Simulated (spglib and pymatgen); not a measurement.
**Tm$_{3}$Os: a form to analyse**

This cell was written in a non-standard basis with a shifted origin.

```
Tm3Os
1.0
    1.35937     5.82010     1.67140
    9.54874    -3.70844     5.14730
   -1.45859     8.73440    -6.18478
Os Tm
4 12
Direct
  0.43444   0.53759   0.41332
  0.36416   0.03759   0.91332
  0.09878   0.30297   0.67870
  0.16906   0.80297   0.17870
  0.86288   0.59370   0.78172
  0.67034   0.24686   0.31030
  0.18293   0.38009   0.25582
  0.19892   0.09370   0.28172
  0.33430   0.74686   0.81030
  0.35029   0.46047   0.83620
  0.04576   0.24686   0.93488
  0.70972   0.74686   0.43488
  0.93067   0.88009   0.75582
  0.48746   0.59370   0.15714
  0.82350   0.09370   0.65714
  0.60255   0.96047   0.33620
```

Task: Determine the space group and list the independent atoms.

Result: Orthorhombic, point group mmm, Pearson symbol oP16; the primitive cell holds 16 atoms. Sites, in one of the equivalent choices of origin:

Space group Pnma (No. 62); a = 7.2988 Å, b = 8.8405 Å, c = 6.2061 Å, α = β = γ = 90.00°

```csv
atom,site,symmetry,x,y,z
Tm,4c,.m.,0.0402,0.2500,0.6261
Tm,8d,1,0.1734,0.0623,0.1680
Os,4c,.m.,0.3827,0.2500,0.4649
```

The structure is the DFT-relaxed one (GGA, GGA+U or r2SCAN) of Materials Project entry mp-1207975. Worked out with spglib and pymatgen to 0.01 Å.
